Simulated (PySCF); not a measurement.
Gas-phase reaction: B3O3H3 + F2O ⇌ BF(OH)2 + B2O2 + HF

Energies from PySCF, thermal terms from the rigid-rotor harmonic-oscillator model, ideal gas at 1 bar. † marks an energy on the PBE0/def2-TZVP geometry and frequencies; other levels use their own. All species are closed-shell singlets. BF(OH)2: computed as isolated molecules; such fragments, hydroxides, amides, oligomers or adducts are transient or little studied in the gas.

PBE/def2-SVP gives ΔH°(298 K) = -545 kJ.

### Question
What do M06-2X/def2-TZVP†, BLYP/def2-TZVP†, PBE/def2-TZVP† give?

### Answer
M06-2X/def2-TZVP†: -599 kJ; BLYP/def2-TZVP†: -601 kJ; PBE/def2-TZVP†: -574 kJ. For scale, ΔH°(298 K) is -545 kJ at this level, -596 kJ at ωB97M-V/def2-TZVP†, and runs from -704 to -401 kJ over the 20 levels computed († marks an energy on the PBE0/def2-TZVP geometry).
